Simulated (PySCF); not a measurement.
Gas-phase reaction: 2 Sb(CH₃)₃ = 2 SbH₃ + 3 C₂H₄

Method: PySCF energies (xtb for GFN2) plus ideal-gas RRHO corrections (1 bar). † marks an energy on the PBE0/def2-TZVP geometry and frequencies; other levels use their own. MP2 and CCSD(T) freeze the core. All species are closed-shell singlets. Sb: scalar-relativistic def2 core potential, no spin-orbit coupling. MP2 isn't extrapolated to the basis-set limit. CCSD(T) isn't extrapolated to the basis-set limit.

```
level               ΔH°(298 K), kJ
------------------  --------------
CCSD(T)/def2-SVP†              298
GFN2-xTB                       345
HF/def2-TZVP†                    ?
MP2/def2-TZVPP†                442
PBE/def2-TZVP†                 367
PBE0/def2-SVP†                 372
PBE0/def2-TZVP                   ?
ωB97M-V/def2-TZVP†               ?
ωB97X-V/def2-TZVP†               ?
```

Question: Some entries are withheld; supply them.

Answer: 
- HF/def2-TZVP†, ΔH°(298 K), kJ: 261
- PBE0/def2-TZVP, ΔH°(298 K), kJ: 390
- ωB97M-V/def2-TZVP†, ΔH°(298 K), kJ: 378
- ωB97X-V/def2-TZVP†, ΔH°(298 K), kJ: 396
